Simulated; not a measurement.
The band gap in a series of structures.

Cell A: BAs (zinc blende, F-43m), 216 atoms in the cell, the relaxed perfect crystal repeated, atoms not moved again, k-point mesh 1×1×1 on the run's own vectors.

Cell B: a supercell of 216 sites of BAs (zinc blende, F-43m) with As on a B site (1 B at 2.07 Å and 3 As at 2.41 Å); B on an As site (3 B at 1.80 Å and 1 As at 2.07 Å); the closest two of these centres are 2.1 Å apart; spin state with PBE: run without spin, k-point mesh 1×1×1.
```yaml
crystal:
  lattice:
    - [14.42806, 0.00000, 0.00000]
    - [0.00000, 14.42806, 0.00000]
    - [0.00000, 0.00000, 14.42806]
  atoms:
    - { symbol: B, position: [0.08357, 0.08357, 0.25022] }
    - { symbol: B, position: [0.08329, 0.24980, 0.08324] }
    - { symbol: B, position: [0.24980, 0.08329, 0.08324] }
    - { symbol: B, position: [0.24986, 0.24986, 0.24990] }
    - { symbol: As, position: [0.00001, 0.00001, 0.99999] }
    - { symbol: As, position: [0.00015, 0.16670, 0.16672] }
    - { symbol: As, position: [0.16670, 0.00015, 0.16672] }
    - { symbol: As, position: [0.16657, 0.16657, 0.00003] }
    - { symbol: B, position: [0.08398, 0.08398, 0.58392] }
    - { symbol: B, position: [0.08473, 0.25046, 0.41800] }
    - { symbol: B, position: [0.25046, 0.08473, 0.41800] }
    - { symbol: B, position: [0.25634, 0.25634, 0.59396] }
    - { symbol: As, position: [0.00018, 0.00018, 0.33336] }
    - { symbol: As, position: [0.00057, 0.16680, 0.50029] }
    - { symbol: As, position: [0.16680, 0.00057, 0.50029] }
    - { symbol: As, position: [0.16691, 0.16691, 0.33394] }
    - { symbol: B, position: [0.08323, 0.08323, 0.91677] }
    - { symbol: B, position: [0.08336, 0.24947, 0.75053] }
    - { symbol: B, position: [0.24947, 0.08336, 0.75053] }
    - { symbol: B, position: [0.24947, 0.24947, 0.91664] }
    - { symbol: As, position: [0.00040, 0.00040, 0.66678] }
    - { symbol: As, position: [0.99997, 0.16657, 0.83343] }
    - { symbol: As, position: [0.16657, 0.99997, 0.83343] }
    - { symbol: As, position: [0.16766, 0.16766, 0.66705] }
    - { symbol: B, position: [0.08265, 0.41644, 0.24924] }
    - { symbol: B, position: [0.08353, 0.58317, 0.08292] }
    - { symbol: B, position: [0.25001, 0.41649, 0.08301] }
    - { symbol: B, position: [0.24981, 0.58335, 0.24949] }
    - { symbol: As, position: [0.00040, 0.33322, 0.99960] }
    - { symbol: As, position: [0.99989, 0.49997, 0.16615] }
    - { symbol: As, position: [0.16661, 0.33326, 0.16639] }
    - { symbol: As, position: [0.16680, 0.49971, 0.99943] }
    - { symbol: B, position: [0.08350, 0.41681, 0.58319] }
    - { symbol: B, position: [0.08283, 0.58348, 0.41652] }
    - { symbol: B, position: [0.24726, 0.41591, 0.41484] }
    - { symbol: B, position: [0.24726, 0.58516, 0.58409] }
    - { symbol: As, position: [0.00065, 0.33322, 0.33395] }
    - { symbol: As, position: [0.00013, 0.49984, 0.50016] }
    - { symbol: As, position: [0.16874, 0.33260, 0.50344] }
    - { symbol: As, position: [0.16517, 0.50017, 0.33189] }
    - { symbol: B, position: [0.08398, 0.41608, 0.91602] }
    - { symbol: B, position: [0.08473, 0.58200, 0.74954] }
    - { symbol: B, position: [0.25634, 0.40604, 0.74366] }
    - { symbol: B, position: [0.25046, 0.58200, 0.91527] }
    - { symbol: As, position: [0.00044, 0.33315, 0.66685] }
    - { symbol: As, position: [0.00057, 0.49971, 0.83320] }
    - { symbol: As, position: [0.16766, 0.33295, 0.83234] }
    - { symbol: As, position: [0.16874, 0.49656, 0.66740] }
    - { symbol: B, position: [0.08339, 0.75012, 0.24988] }
    - { symbol: B, position: [0.08339, 0.91668, 0.08332] }
    - { symbol: B, position: [0.25004, 0.74983, 0.08293] }
    - { symbol: B, position: [0.25004, 0.91707, 0.25017] }
    - { symbol: As, position: [0.00018, 0.66664, 0.99982] }
    - { symbol: As, position: [0.00006, 0.83343, 0.16657] }
    - { symbol: As, position: [0.16657, 0.66681, 0.16624] }
    - { symbol: As, position: [0.16670, 0.83328, 0.99985] }
    - { symbol: B, position: [0.08265, 0.75076, 0.58356] }
    - { symbol: B, position: [0.08353, 0.91708, 0.41683] }
    - { symbol: B, position: [0.24981, 0.75051, 0.41665] }
    - { symbol: B, position: [0.25001, 0.91699, 0.58351] }
    - { symbol: As, position: [0.99988, 0.66689, 0.33311] }
    - { symbol: As, position: [0.99989, 0.83385, 0.50003] }
    - { symbol: As, position: [0.16517, 0.66811, 0.49983] }
    - { symbol: As, position: [0.16657, 0.83376, 0.33319] }
    - { symbol: B, position: [0.08357, 0.74978, 0.91643] }
    - { symbol: B, position: [0.08329, 0.91676, 0.75020] }
    - { symbol: B, position: [0.24986, 0.75010, 0.75014] }
    - { symbol: B, position: [0.24980, 0.91676, 0.91671] }
    - { symbol: As, position: [0.00065, 0.66605, 0.66678] }
    - { symbol: As, position: [0.00015, 0.83328, 0.83330] }
    - { symbol: As, position: [0.16691, 0.66606, 0.83309] }
    - { symbol: As, position: [0.16661, 0.83361, 0.66674] }
    - { symbol: B, position: [0.41644, 0.08265, 0.24924] }
    - { symbol: B, position: [0.41649, 0.25001, 0.08301] }
    - { symbol: B, position: [0.58317, 0.08353, 0.08292] }
    - { symbol: B, position: [0.58335, 0.24981, 0.24949] }
    - { symbol: As, position: [0.33322, 0.00040, 0.99960] }
    - { symbol: As, position: [0.33326, 0.16661, 0.16639] }
    - { symbol: As, position: [0.49997, 0.99989, 0.16615] }
    - { symbol: As, position: [0.49971, 0.16680, 0.99943] }
    - { symbol: B, position: [0.41681, 0.08350, 0.58319] }
    - { symbol: B, position: [0.41591, 0.24726, 0.41484] }
    - { symbol: B, position: [0.58348, 0.08283, 0.41652] }
    - { symbol: B, position: [0.58516, 0.24726, 0.58409] }
    - { symbol: As, position: [0.33322, 0.00065, 0.33395] }
    - { symbol: As, position: [0.33260, 0.16874, 0.50344] }
    - { symbol: As, position: [0.49984, 0.00013, 0.50016] }
    - { symbol: As, position: [0.50017, 0.16517, 0.33189] }
    - { symbol: B, position: [0.41608, 0.08398, 0.91602] }
    - { symbol: B, position: [0.40604, 0.25634, 0.74366] }
    - { symbol: B, position: [0.58200, 0.08473, 0.74954] }
    - { symbol: B, position: [0.58200, 0.25046, 0.91527] }
    - { symbol: As, position: [0.33315, 0.00044, 0.66685] }
    - { symbol: As, position: [0.33295, 0.16766, 0.83234] }
    - { symbol: As, position: [0.49971, 0.00057, 0.83320] }
    - { symbol: As, position: [0.49656, 0.16874, 0.66740] }
    - { symbol: B, position: [0.41657, 0.41657, 0.24956] }
    - { symbol: B, position: [0.41675, 0.58336, 0.08310] }
    - { symbol: B, position: [0.58336, 0.41675, 0.08310] }
    - { symbol: B, position: [0.58362, 0.58362, 0.24963] }
    - { symbol: As, position: [0.33315, 0.33315, 0.99956] }
    - { symbol: As, position: [0.33322, 0.50000, 0.16625] }
    - { symbol: As, position: [0.50000, 0.33322, 0.16625] }
    - { symbol: As, position: [0.49984, 0.49984, 0.99987] }
    - { symbol: As, position: [0.40319, 0.40319, 0.59681] }
    - { symbol: B, position: [0.41770, 0.58502, 0.41498] }
    - { symbol: B, position: [0.58502, 0.41770, 0.41498] }
    - { symbol: B, position: [0.58502, 0.58502, 0.58230] }
    - { symbol: As, position: [0.33329, 0.33329, 0.33293] }
    - { symbol: As, position: [0.32516, 0.50748, 0.49252] }
    - { symbol: As, position: [0.50748, 0.32516, 0.49252] }
    - { symbol: As, position: [0.50005, 0.50005, 0.33245] }
    - { symbol: B, position: [0.41681, 0.41681, 0.91650] }
    - { symbol: B, position: [0.41591, 0.58516, 0.75274] }
    - { symbol: B, position: [0.58516, 0.41591, 0.75274] }
    - { symbol: B, position: [0.58348, 0.58348, 0.91717] }
    - { symbol: B, position: [0.32027, 0.32027, 0.67973] }
    - { symbol: As, position: [0.33260, 0.49656, 0.83126] }
    - { symbol: As, position: [0.49656, 0.33260, 0.83126] }
    - { symbol: As, position: [0.50748, 0.50748, 0.67484] }
    - { symbol: B, position: [0.41690, 0.75068, 0.24932] }
    - { symbol: B, position: [0.41654, 0.91702, 0.08298] }
    - { symbol: B, position: [0.58343, 0.75027, 0.08322] }
    - { symbol: B, position: [0.58343, 0.91678, 0.24973] }
    - { symbol: As, position: [0.33322, 0.66605, 0.99935] }
    - { symbol: As, position: [0.33324, 0.83375, 0.16625] }
    - { symbol: As, position: [0.49999, 0.66685, 0.16630] }
    - { symbol: As, position: [0.49997, 0.83385, 0.00011] }
    - { symbol: B, position: [0.41657, 0.75044, 0.58343] }
    - { symbol: B, position: [0.41675, 0.91690, 0.41664] }
    - { symbol: B, position: [0.58362, 0.75037, 0.41638] }
    - { symbol: B, position: [0.58336, 0.91690, 0.58325] }
    - { symbol: As, position: [0.33291, 0.66784, 0.33216] }
    - { symbol: As, position: [0.33322, 0.83375, 0.50000] }
    - { symbol: As, position: [0.50005, 0.66755, 0.49995] }
    - { symbol: As, position: [0.49999, 0.83370, 0.33315] }
    - { symbol: B, position: [0.41644, 0.75076, 0.91735] }
    - { symbol: B, position: [0.41649, 0.91699, 0.74999] }
    - { symbol: B, position: [0.58335, 0.75051, 0.75019] }
    - { symbol: B, position: [0.58317, 0.91708, 0.91647] }
    - { symbol: As, position: [0.33329, 0.66707, 0.66671] }
    - { symbol: As, position: [0.33326, 0.83361, 0.83339] }
    - { symbol: As, position: [0.50017, 0.66811, 0.83483] }
    - { symbol: As, position: [0.50000, 0.83375, 0.66678] }
    - { symbol: B, position: [0.75012, 0.08339, 0.24988] }
    - { symbol: B, position: [0.74983, 0.25004, 0.08293] }
    - { symbol: B, position: [0.91668, 0.08339, 0.08332] }
    - { symbol: B, position: [0.91707, 0.25004, 0.25017] }
    - { symbol: As, position: [0.66664, 0.00018, 0.99982] }
    - { symbol: As, position: [0.66681, 0.16657, 0.16624] }
    - { symbol: As, position: [0.83343, 0.00006, 0.16657] }
    - { symbol: As, position: [0.83328, 0.16670, 0.99985] }
    - { symbol: B, position: [0.75076, 0.08265, 0.58356] }
    - { symbol: B, position: [0.75051, 0.24981, 0.41665] }
    - { symbol: B, position: [0.91708, 0.08353, 0.41683] }
    - { symbol: B, position: [0.91699, 0.25001, 0.58351] }
    - { symbol: As, position: [0.66689, 0.99988, 0.33311] }
    - { symbol: As, position: [0.66811, 0.16517, 0.49983] }
    - { symbol: As, position: [0.83385, 0.99989, 0.50003] }
    - { symbol: As, position: [0.83376, 0.16657, 0.33319] }
    - { symbol: B, position: [0.74978, 0.08357, 0.91643] }
    - { symbol: B, position: [0.75010, 0.24986, 0.75014] }
    - { symbol: B, position: [0.91676, 0.08329, 0.75020] }
    - { symbol: B, position: [0.91676, 0.24980, 0.91671] }
    - { symbol: As, position: [0.66605, 0.00065, 0.66678] }
    - { symbol: As, position: [0.66606, 0.16691, 0.83309] }
    - { symbol: As, position: [0.83328, 0.00015, 0.83330] }
    - { symbol: As, position: [0.83361, 0.16661, 0.66674] }
    - { symbol: B, position: [0.75068, 0.41690, 0.24932] }
    - { symbol: B, position: [0.75027, 0.58343, 0.08322] }
    - { symbol: B, position: [0.91702, 0.41654, 0.08298] }
    - { symbol: B, position: [0.91678, 0.58343, 0.24973] }
    - { symbol: As, position: [0.66605, 0.33322, 0.99935] }
    - { symbol: As, position: [0.66685, 0.49999, 0.16630] }
    - { symbol: As, position: [0.83375, 0.33324, 0.16625] }
    - { symbol: As, position: [0.83385, 0.49997, 0.00011] }
    - { symbol: B, position: [0.75044, 0.41657, 0.58343] }
    - { symbol: B, position: [0.75037, 0.58362, 0.41638] }
    - { symbol: B, position: [0.91690, 0.41675, 0.41664] }
    - { symbol: B, position: [0.91690, 0.58336, 0.58325] }
    - { symbol: As, position: [0.66784, 0.33291, 0.33216] }
    - { symbol: As, position: [0.66755, 0.50005, 0.49995] }
    - { symbol: As, position: [0.83375, 0.33322, 0.50000] }
    - { symbol: As, position: [0.83370, 0.49999, 0.33315] }
    - { symbol: B, position: [0.75076, 0.41644, 0.91735] }
    - { symbol: B, position: [0.75051, 0.58335, 0.75019] }
    - { symbol: B, position: [0.91699, 0.41649, 0.74999] }
    - { symbol: B, position: [0.91708, 0.58317, 0.91647] }
    - { symbol: As, position: [0.66707, 0.33329, 0.66671] }
    - { symbol: As, position: [0.66811, 0.50017, 0.83483] }
    - { symbol: As, position: [0.83361, 0.33326, 0.83339] }
    - { symbol: As, position: [0.83375, 0.50000, 0.66678] }
    - { symbol: B, position: [0.75017, 0.75017, 0.24983] }
    - { symbol: B, position: [0.75003, 0.91681, 0.08319] }
    - { symbol: B, position: [0.91681, 0.75003, 0.08319] }
    - { symbol: B, position: [0.91681, 0.91681, 0.24997] }
    - { symbol: As, position: [0.66689, 0.66689, 0.00012] }
    - { symbol: As, position: [0.66677, 0.83347, 0.16653] }
    - { symbol: As, position: [0.83347, 0.66677, 0.16653] }
    - { symbol: As, position: [0.83343, 0.83343, 0.99994] }
    - { symbol: B, position: [0.75068, 0.75068, 0.58310] }
    - { symbol: B, position: [0.75027, 0.91678, 0.41657] }
    - { symbol: B, position: [0.91678, 0.75027, 0.41657] }
    - { symbol: B, position: [0.91702, 0.91702, 0.58346] }
    - { symbol: As, position: [0.66685, 0.66685, 0.33315] }
    - { symbol: As, position: [0.66685, 0.83370, 0.50001] }
    - { symbol: As, position: [0.83370, 0.66685, 0.50001] }
    - { symbol: As, position: [0.83347, 0.83347, 0.33323] }
    - { symbol: B, position: [0.75012, 0.75012, 0.91661] }
    - { symbol: B, position: [0.74983, 0.91707, 0.74996] }
    - { symbol: B, position: [0.91707, 0.74983, 0.74996] }
    - { symbol: B, position: [0.91668, 0.91668, 0.91661] }
    - { symbol: As, position: [0.66784, 0.66784, 0.66709] }
    - { symbol: As, position: [0.66681, 0.83376, 0.83343] }
    - { symbol: As, position: [0.83376, 0.66681, 0.83343] }
    - { symbol: As, position: [0.83375, 0.83375, 0.66676] }
```

Computed with an electronic-structure code (plane waves, PAW), its PAW set soft_1, cutoff 420 eV, 500 eV for r2SCAN. The structures are at rest with PBE, within the held lattices; other levels are single points on them. Neutral cells; Fermi-Dirac smearing of at most 0.05 eV in the solids, energies taken to zero width. The lattices are those relaxed with PBE, so at other levels the solids can be strained, which adds to the spread. Larger cells are relaxed from a start prepared with the learned potential CHGNet till forces fall under 0.03 eV/Å, which some starts already meet. No structure search was made; lower ones may exist. No correction for cell size. Spin-orbit coupling is left out. A dispersion term ran beside these levels; it doesn't touch the electrons. Gaps are highest filled to lowest empty Kohn-Sham level on the run's k-point mesh, states of defects and surfaces included; edges off the mesh make the true gap smaller, and under 0.08 eV counts as none; a gap is called direct where the least direct separation is within 0.02 eV of it.

Problem. Predict the band gap (eV) of each cell with r2SCAN.

Solution. 
```json
[
 {"cell": "A", "r2SCAN": "1.48"},
 {"cell": "B", "r2SCAN": "1.16"}
]
```

With r2SCAN the value of A exceeds that of B by 0.32 eV.

Problem. And at the other levels?

Solution. 
```json
[
 {"cell": "A", "HSE06": "1.96"},
 {"cell": "B", "HSE06": "1.64"}
]
```

With HSE06 the value of A exceeds that of B by 0.32 eV.

The program is a quantum-chemistry and plane-wave code.
